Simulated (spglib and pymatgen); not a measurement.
## SrTl₃: one structure

A powder of SrTl₃ is hexagonal.

Simulated powder pattern, Co Kα, λ = 1.79026 Å (kinematic, ideal powder, no thermal factors, no anomalous dispersion; the 18 strongest lines at most, above 1 %, up to 2θ = 90°):

| 2θ (°) | I/Imax (%) |
|---|---|
| 16.63 | 10 |
| 25.14 | 4.5 |
| 29.02 | 3.3 |
| 33.63 | 24 |
| 37.95 | 24 |
| 38.76 | 100 |
| 41.69 | 2.3 |
| 49.13 | 6.2 |
| 51.59 | 15 |
| 55.21 | 2.2 |
| 60.13 | 19 |
| 69.09 | 20 |
| 70.69 | 2.9 |
| 73.35 | 21 |
| 73.87 | 15 |
| 78.16 | 2.1 |
| 81.13 | 3.0 |
| 83.16 | 3.9 |

Problem. Assign Miller indices and find the cell.

Solution. Centring P, a = b = 7.146 Å, c = 5.506 Å, α = β = 90.00°, γ = 120.00°. Lines: 16.63° (1 0 -1 0), 25.14° (1 0 -1 1), 29.02° (1 1 -2 0), 33.63° (2 0 -2 0), 37.95° (0002), 38.76° (2 0 -2 1), 41.69° (1 0 -1 2), 49.13° (2 1 -3 1), 51.59° (2 0 -2 2), 55.21° (3 0 -3 1), 60.13° (2 2 -4 0), 69.09° (2 0 -2 3), 70.69° (4 0 -4 0), 73.35° (2 2 -4 2), 73.87° (4 0 -4 1), 78.16° (3 2 -5 0), 81.13° (0004), 83.16° (4 0 -4 2). The structure behind the pattern has space group P6₃/mmc (No. 194); the lines alone need not fix it.

Structure: Materials Project mp-1186776, relaxed with DFT. Analysis: spglib and pymatgen, 0.01 Å.
